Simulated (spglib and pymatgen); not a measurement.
A powder of DyCuSn is hexagonal.

Simulated powder pattern, Ag Kα, λ = 0.560885 Å (kinematic, ideal powder, no thermal factors, no anomalous dispersion; the 18 strongest lines at most, above 1 %, up to 2θ = 30°):

```
2θ (°)  I/Imax (%)
------  ----------
8.25           9.5
9.36            13
12.11          100
14.31           69
15.66           15
17.74          6.2
18.79           31
19.60          7.1
21.27          6.1
22.87           18
23.70           31
23.75          6.6
24.92           14
25.73          6.6
27.84          3.9
28.04          5.0
28.36          4.6
28.85          8.4
```

What lattice and cell parameters give these lines?

Centring P, a = b = 4.503 Å, c = 7.273 Å, α = β = 90.00°, γ = 120.00°. Lines: 8.25° (1 0 -1 0), 9.36° (1 0 -1 1), 12.11° (1 0 -1 2), 14.31° (1 1 -2 0), 15.66° (1 0 -1 3), 17.74° (0004), 18.79° (2 0 -2 2), 19.60° (1 0 -1 4), 21.27° (2 0 -2 3), 22.87° (1 1 -2 4), 23.70° (2 1 -3 2), 23.75° (1 0 -1 5), 24.92° (3 0 -3 0), 25.73° (2 1 -3 3), 27.84° (2 0 -2 5), 28.04° (1 0 -1 6), 28.36° (2 1 -3 4), 28.85° (2 2 -4 0). The structure behind the pattern has space group P6₃mc (No. 186); the lines alone need not fix it.

Coordinates from mp-22188 of the Materials Project (computed, not measured). By spglib and pymatgen, symprec 0.01 Å.
